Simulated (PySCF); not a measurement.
Series nitrenes, diatomics and small unsaturated species, computed as singlets and as triplets. All species are isolated molecules in the gas phase. One relaxed conformer stands for each flexible species; it need not be the lowest. Strings in code marks are SMILES.

The numbers are results of PBE-D3(BJ)/def2-TZVP // B3LYP-D3(BJ)/def2-TZVP (PySCF 2.14.0), not measurements. 

A: multiplicity 3 (`C=[Si]` (excited triplet))
B: multiplicity 3 (`N=C` (excited triplet))
C: multiplicity 3 (`B=B` (lower triplet))
D: multiplicity 3 (`[SiH2]=[SiH2]` (excited triplet))

Question: A design calls for the lowest highest occupied spin orbital in this set. Which member fits?

Answer: C (-5.75 eV); next is D (-5.24 eV).
